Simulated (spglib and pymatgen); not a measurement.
Simulated powder pattern, Co Kα, λ = 1.79026 Å (kinematic, ideal powder, no thermal factors, no anomalous dispersion; the 14 strongest lines at most, above 1 %, up to 2θ = 90°):

```tsv
2θ (°)	I/Imax (%)
13.54	8.4
41.77	100
42.43	11
43.12	52
44.58	26
46.19	32
46.35	12
52.10	39
53.19	29
56.13	13
66.62	11
70.95	13
77.68	19
89.36	10
```

Question: Which structure gives this pattern?
A. Y(NiGe)2, I4/mmm (No. 139), a = b = 4.0470 Å, c = 9.7028 Å, α = β = γ = 90.00°
B. YSiNi4, Cmmm (No. 65), a = 5.0255 Å, b = 8.1182 Å, c = 3.9088 Å, α = β = γ = 90.00°
C. YGa4Ni, Cmcm (No. 63), a = 4.0763 Å, b = 15.1889 Å, c = 6.5201 Å, α = β = γ = 90.00°
D. Y2GaNi2, Immm (No. 71), a = 4.1712 Å, b = 5.3309 Å, c = 8.2487 Å, α = β = γ = 90.00°

Answer: C, YGa4Ni, Cmcm (No. 63), a = 4.0763 Å, b = 15.1889 Å, c = 6.5201 Å, α = β = γ = 90.00°

Other candidates: Y2GaNi2, DFT-relaxed, Materials Project mp-1070755; Y(NiGe)2, DFT-relaxed, Materials Project mp-5109; YSiNi4, DFT-relaxed, Materials Project mp-1072437.

Coordinates from mp-1095535 of the Materials Project (computed, not measured). (spglib and pymatgen; tolerance 0.01 Å.)
